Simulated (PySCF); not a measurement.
Gas-phase reaction: 2 C4H10 (isobutane) + 3 O ⇌ 3 CH3OCH3 + C2H2 (acetylene)

Energies from PySCF, thermal terms from the rigid-rotor harmonic-oscillator model, ideal gas at 1 bar. The comparison is the NASA 1993 polynomial table, which mixes measured and estimated data. † marks an energy on the PBE0/def2-TZVP geometry and frequencies. CCSD(T) freezes the core. Open shells (unrestricted): O (multiplicity 3); the rest are closed-shell singlets. Spin-orbit splitting is ignored; it lowers the true energy and changes the entropy of O. CCSD(T) isn't extrapolated to the basis-set limit.

CCSD(T)/def2-SVP† gives ΔH°(298 K) = -657.5 kJ.

What does BLYP/def2-TZVP† give, and where does the table lie?

BLYP/def2-TZVP†: -896.2 kJ. Table: -801.7 kJ.
